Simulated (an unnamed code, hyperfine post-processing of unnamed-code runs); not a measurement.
# Li2FePCO7: paramagnetic NMR shifts, part 2 of 2

How far does Fe shift the 7Li, 31P and 13C resonances of Li2FePCO7 at 320 K?

DFT, PBEsol+U, plane-wave PAW, default files, collinear spin, scalar-relativistic.

So far, absolute magnetization (μB): step 2 (all moments parallel) 10.0.

## Step 3: One ion reversed at a time

Above the ordering point the moments are not free: their couplings set the Weiss constant, which scales every shift. Reversing one ion measures these couplings, and shows at once how much of each shift that ion sends.

input.yaml

```yaml
crystal:
  lattice:
    - [5.063679, 0.0, 0.0]
    - [-0.319522, 6.417889, 0.0]
    - [-0.885097, -0.975022, 8.403021]
  atoms:
    - { symbol: Fe, position: [0.837142047, 0.3594938596, 0.6375924673], spin: -3.9 }
    - { symbol: Fe, position: [0.219488244, 0.8462230882, 0.317301499], spin: 3.9 }
    - { symbol: P, position: [0.7628537084, 0.8490014764, 0.5493963343] }
    - { symbol: P, position: [0.2953484537, 0.3542395573, 0.4004676974] }
    - { symbol: O, position: [0.9305894078, 0.0454764985, 0.6333552847] }
    - { symbol: O, position: [0.9235901815, 0.4346410725, 0.8778159171] }
    - { symbol: O, position: [0.870722153, 0.774898014, 0.3889576646] }
    - { symbol: O, position: [0.7798551068, 0.6748986677, 0.6600741224] }
    - { symbol: O, position: [0.6658742605, 0.3299481063, 0.0585698404] }
    - { symbol: O, position: [0.597822686, 0.3119586819, 0.4297913245] }
    - { symbol: O, position: [0.510698603, 0.8651867831, 0.1626370281] }
    - { symbol: O, position: [0.5541070999, 0.2527224462, 0.7918543713] }
    - { symbol: O, position: [0.4660569913, 0.9005057327, 0.515384734] }
    - { symbol: O, position: [0.4129855468, 0.8429311266, 0.8981126517] }
    - { symbol: O, position: [0.2821742123, 0.5347574715, 0.2925667177] }
    - { symbol: O, position: [0.1423846281, 0.1523910667, 0.3102845933] }
    - { symbol: O, position: [0.1770111838, 0.4145614938, 0.5565967554] }
    - { symbol: O, position: [0.0908167211, 0.8369470251, 0.064422712] }
    - { symbol: C, position: [0.7105908755, 0.3355761946, 0.9149939945] }
    - { symbol: C, position: [0.3358554339, 0.849026492, 0.0337903044] }
    - { symbol: Li, position: [0.7563540561, 0.1395928754, 0.2196162554] }
    - { symbol: Li, position: [0.8063274901, 0.7459780009, 0.8882458934] }
    - { symbol: Li, position: [0.6431663707, 0.5738654335, 0.2205496453] }
    - { symbol: Li, position: [0.3094725386, 0.0137408356, 0.7227871918] }
magnetization:
  spin_polarized: true
kpoints:
  mp_grid: { grid: [5, 4, 3] }
scf:
  lower_state_search: "off"
  occupations: { method: fermi_dirac, width: 0.02 }
hamiltonian:
  xc: pbesol
  hubbard: [{ species: Fe, l: d, u_eff: 4 }]
output:
  efg:
    contact_densities: true
    quadrupole_moments_barn: { O: -0.02558, Li: -0.0401 }
  forces: false
```

On the command line:

```bash
> dft run input.yaml --threads 4 --pin off --max-ram 16384MiB --backend cpu --events-out ev --progress --plain --runs-dir out
```

What it wrote:

```text
[a pick of lines, long numbers rounded; other set-up, energy and force rows are left out]
[...]
atom   1  Fe V_zz =    +4.120952   η = 0.7525   by run symmetry: allowed
[...]
atom   2  Fe V_zz =    +2.261998   η = 0.5164   by run symmetry: allowed
[...]
atom   3  P  V_zz =    -1.097776   η = 0.5904   by run symmetry: allowed
[...]
atom   4  P  V_zz =    +1.140328   η = 0.7092   by run symmetry: allowed
[...]
atom   5  O  V_zz =    +8.957292   η = 0.4870   by run symmetry: allowed   C_q = -5.5403 MHz
[...]
atom   6  O  V_zz =    +9.696118   η = 0.3938   by run symmetry: allowed   C_q = -5.9973 MHz
[...]
atom   7  O  V_zz =    +9.233634   η = 0.4798   by run symmetry: allowed   C_q = -5.7112 MHz
[...]
atom   8  O  V_zz =    +9.275429   η = 0.3628   by run symmetry: allowed   C_q = -5.7371 MHz
[...]
atom   9  O  V_zz =   -12.068485   η = 0.9427   by run symmetry: allowed   C_q = +7.4646 MHz
[...]
atom  14  O  V_zz =   -10.755399   η = 0.9211   by run symmetry: allowed   C_q = +6.6524 MHz
[...]
atom  15  O  V_zz =    +9.695340   η = 0.1438   by run symmetry: allowed   C_q = -5.9968 MHz
[...]
atom  16  O  V_zz =    +9.274000   η = 0.4905   by run symmetry: allowed   C_q = -5.7362 MHz
[...]
atom  17  O  V_zz =    +9.502373   η = 0.2929   by run symmetry: allowed   C_q = -5.8774 MHz
[...]
atom  18  O  V_zz =   +10.335142   η = 0.2796   by run symmetry: allowed   C_q = -6.3925 MHz
[...]
atom  19  C  V_zz =    +2.481498   η = 0.1104   by run symmetry: allowed
[...]
atom  20  C  V_zz =    +2.355486   η = 0.4151   by run symmetry: allowed
[...]
atom  21  Li V_zz =    +0.120141   η = 0.8550   by run symmetry: allowed   C_q = -0.1165 MHz
[...]
atom  22  Li V_zz =    +0.251913   η = 0.6452   by run symmetry: allowed   C_q = -0.2443 MHz
[...]
atom  23  Li V_zz =    +0.159965   η = 0.9622   by run symmetry: allowed   C_q = -0.1551 MHz
[...]
atom  24  Li V_zz =    -0.106597   η = 0.9542   by run symmetry: allowed   C_q = +0.1034 MHz
[...]
Occupation matrices written to <dir>
```

Run time: 60 s. Hardware: 4 threads of Intel Xeon Platinum 8375C at 2.90GHz (Ice Lake), shared host; peak memory 2 GiB.

The parallel state has -19541.6823 eV at zero smearing. Each flip reverses one ion with all its periodic images. It gives an energy and, by half the change of the contact field, the share of that set of ions in each shift at 320 K (ppm; atoms of one site can get unlike shares):

| atom reversed | energy (eV) | change (meV) | Li(1) | Li(2) | Li(3) | Li(4) | P(1) | P(2) | C(1) |
| --- | --- | --- | --- | --- | --- | --- | --- | --- | --- |
| Fe1 | -19541.6964 | -14.1 | 115 | 125 | 38 | 125 | 6760 | 8530 | -604 |
| Fe2 | -19541.6964 | -14.1 | 74 | 307 | 134 | 208 | 6840 | 7430 | 5.3 |

In mean-field theory Θ = ΔE (S + 1) / (6 S k_B), as a plain mean over the flips, not weighted by how often each ion occurs: Θ = -38 K. Couplings between an ion and its own images are missing, and in this cell images lie no farther than 1.2 times the shortest distance between magnetic ions, so couplings that may matter are lost and this Θ is not relied on. Θ = 0 is used for the shifts.

## Step 4: The ladder of functionals

Spin transfer to the ligands hangs on how far the functional delocalises the open shell, so other levels show how much the fields depend on it.

Contact fields (T) with all moments parallel; times on 4 threads of Intel Xeon Platinum 8375C at 2.90GHz (Ice Lake), shared host.

| level | moment (μB) | time | Li(1) | Li(2) | Li(3) | Li(4) | P(1) | P(2) |
| --- | --- | --- | --- | --- | --- | --- | --- | --- |
| PBEsol +U Fe 4 eV | 10.00 | 68 s | 0.0387 | 0.0882 | 0.0351 | 0.0679 | 2.78 | 3.26 |
| LDA +U Fe 4 eV | 10.00 | 52 s | 0.0330 | 0.0845 | 0.0326 | 0.0610 | 2.62 | 3.09 |
| PBEsol +U Fe 3 eV | 10.00 | 50 s | 0.0415 | 0.0932 | 0.0377 | 0.0706 | 2.86 | 3.35 |

## Step 5: Shifts at temperature

The shift is δ = B · g μB (S + 1) / (3 k_B (T − Θ)) with g = 2; at 320 K and Θ = 0 K one tesla gives 4898 ppm. The anisotropy is a sum over point dipoles on the Fe ions, scaled alike; on atoms bound to Fe, spin in their own p shell adds an anisotropy that this leaves out.

| site | nucleus | δ_iso (ppm) | with the calculated Θ | reduced anisotropy (ppm) | asymmetry |
| --- | --- | --- | --- | --- | --- |
| Li(1) | 7Li | 189 | 169 | 445 | 0.72 |
| Li(2) | 7Li | 432 | 386 | 1480 | 0.33 |
| Li(3) | 7Li | 172 | 154 | 1070 | 0.53 |
| Li(4) | 7Li | 332 | 297 | 129 | 0.11 |
| P(1) | 31P | 13600 | 12100 | -1160 | 0.61 |
| P(2) | 31P | 16000 | 14300 | -1150 | 0.75 |
| C(1) | 13C | -599 | -535 | 2890 | 0.10 |
| C(2) | 13C | -400 | -358 | 2890 | 0.10 |
| O(1) | 17O | 23800 | 21300 | 4770 | 0.11 |
| O(2) | 17O | 12800 | 11400 | 5700 | 0.02 |
| O(3) | 17O | 23900 | 21400 | 6050 | 0.23 |
| O(4) | 17O | 28600 | 25500 | 5100 | 0.05 |
| O(5) | 17O | 762 | 681 | 882 | 0.20 |
| O(6) | 17O | 23100 | 20600 | 4690 | 0.19 |
| O(7) | 17O | 14000 | 12500 | 4810 | 0.20 |
| O(8) | 17O | 12800 | 11400 | 4020 | 0.18 |
| O(9) | 17O | 26500 | 23700 | 5220 | 0.16 |
| O(10) | 17O | 699 | 624 | 886 | 0.13 |
| O(11) | 17O | 28300 | 25300 | 5280 | 0.05 |
| O(12) | 17O | 25100 | 22400 | 5250 | 0.08 |
| O(13) | 17O | 27200 | 24300 | 6190 | 0.21 |
| O(14) | 17O | 13800 | 12300 | 4710 | 0.01 |

The reduced anisotropy is δ_zz − δ_iso, with zz the principal value farthest from δ_iso. The Weiss constant adds its own doubt: exchange couplings from semilocal functionals with a U can miss even their sign, and a Θ lower by 100 K would lower every shift by 24 %.

7Li MAS at 11.7 T (193.6 MHz), 20 kHz, 320 K; contact and dipolar shift alone, no orbital or quadrupolar part; the isotropic lines and the strongest sidebands, 30 of 55 lines. Lines of the NMR spectrum (strongest = 100):

| position (ppm) | label | intensity |
| --- | --- | --- |
| -447.7 | Li(3) -6 | 8.0 |
| -394.2 | Li(2) -8 | 6.2 |
| -344.4 | Li(3) -5 | 9.3 |
| -290.9 | Li(2) -7 | 8.5 |
| -241.1 | Li(3) -4 | 9.3 |
| -187.6 | Li(2) -6 | 10 |
| -137.8 | Li(3) -3 | 11 |
| -120.6 | Li(1) -3 | 9.0 |
| -84.3 | Li(2) -5 | 11 |
| -34.5 | Li(3) -2 | 12 |
| -17.3 | Li(1) -2 | 19 |
| 19.0 | Li(2) -4 | 10 |
| 68.8 | Li(3) -1 | 11 |
| 86.0 | Li(1) -1 | 27 |
| 122.3 | Li(2) -3 | 8.1 |
| 172.1 | Li(3) centre | 8.3 |
| 189.3 | Li(1) centre | 19 |
| 225.6 | Li(2) -2 | 7.0 |
| 229.1 | Li(4) -1 | 13 |
| 275.4 | Li(3) +1 | 5.6 |
| 292.6 | Li(1) +1 | 16 |
| 332.4 | Li(4) centre | 100 |
| 378.7 | Li(3) +2 | 5.8 |
| 395.9 | Li(1) +2 | 15 |
| 432.2 | Li(2) centre | 4.8 |
| 435.7 | Li(4) +1 | 9.2 |
| 482.0 | Li(3) +3 | 7.2 |
| 499.2 | Li(1) +3 | 11 |
| 895.2 | Li(3) +7 | 6.0 |
| 998.5 | Li(3) +8 | 5.2 |

31P MAS at 11.7 T (201.8 MHz), 20 kHz, 320 K; contact and dipolar shift alone, no orbital or quadrupolar part; the isotropic lines and the strongest sidebands, 30 of 51 lines. NMR lines, with heights relative to the strongest:

| position (ppm) | label | intensity |
| --- | --- | --- |
| 12708.8 | P(1) -9 | 45 |
| 12807.9 | P(1) -8 | 48 |
| 13204.3 | P(1) -4 | 55 |
| 13303.4 | P(1) -3 | 47 |
| 13402.4 | P(1) -2 | 49 |
| 13501.5 | P(1) -1 | 56 |
| 13600.6 | P(1) centre | 64 |
| 13699.7 | P(1) +1 | 86 |
| 13798.8 | P(1) +2 | 100 |
| 13897.9 | P(1) +3 | 89 |
| 13997.0 | P(1) +4 | 72 |
| 14096.1 | P(1) +5 | 55 |
| 14195.1 | P(1) +6 | 71 |
| 14294.2 | P(1) +7 | 64 |
| 14393.3 | P(1) +8 | 43 |
| 15064.2 | P(2) -9 | 45 |
| 15163.3 | P(2) -8 | 48 |
| 15559.7 | P(2) -4 | 56 |
| 15658.7 | P(2) -3 | 47 |
| 15757.8 | P(2) -2 | 47 |
| 15856.9 | P(2) -1 | 65 |
| 15956.0 | P(2) centre | 79 |
| 16055.1 | P(2) +1 | 86 |
| 16154.2 | P(2) +2 | 93 |
| 16253.3 | P(2) +3 | 76 |
| 16352.4 | P(2) +4 | 58 |
| 16451.4 | P(2) +5 | 47 |
| 16550.5 | P(2) +6 | 56 |
| 16649.6 | P(2) +7 | 60 |
| 16748.7 | P(2) +8 | 52 |

## Step 6: Summary of results

| Item | Value |
| --- | --- |
| spin of Fe | 2.50 |
| Weiss constant, mean field (rough, not used) | -38 K |
| 7Li contact shift at 320 K, Θ = 0 K | 189, 432, 172, 332 ppm |
| 31P contact shift at 320 K, Θ = 0 K | 13600, 16000 ppm |
| 13C contact shift at 320 K, Θ = 0 K | -599, -400 ppm |

At 320 K the Fe moments shift 7Li on Li(1) by 189 ppm, 7Li on Li(2) by 432 ppm, 7Li on Li(3) by 172 ppm, 7Li on Li(4) by 332 ppm, 31P on P(1) by 13600 ppm and 31P on P(2) by 16000 ppm, scaled with a pure Curie law. No measured Weiss constant is at hand, and the one from single flips is too rough to scale with, so the shifts are given for a pure Curie law; each 30 K of Θ would move them by about 9 %. The calculated Θ of -38 K would multiply them by 0.89. Over the levels shown that keep the moment, the field at Li(1) runs from 0.0330 T (LDA +U Fe 4 eV) to 0.0415 T (PBEsol +U Fe 3 eV). 1 further run of this session (trial settings, or flips that did not finish) is not shown. The shift of C(1) and C(2) is negative: the spin density at the nucleus is opposite to the Fe moments, the mark of spin polarisation outweighing delocalisation. All this holds only well above the ordering temperature and the strongest exchange, neither of which is computed. The orbital (chemical) shift and the pseudocontact shift from g anisotropy are not included. For anions bound to the magnetic ion the point-dipole anisotropy lacks the spin in their own p orbitals, and their lines are broad and relax fast. On O(2), O(5), O(7), O(8), O(9) and O(10) and others total and valence fields differ by over a quarter of the total (by up to 2.4 times the total); that core part hangs on the functional and on the program's treatment of the cores, and where it exceeds the total neither size nor sign of the shift is settled. The dipole sum is for a spherical crystallite; bulk susceptibility, which broadens real lines, and quadrupolar couplings are left out.

[Logs are printed without paths, hosts, clocks, repeated set-up lines and the standing remarks that a program may print on its own settings, such as how far it seeks lower states.]

[Hosts, paths, dates, database ids (printed as entryN), source tags and the programs' standing remarks are cut or masked in the printed files.]
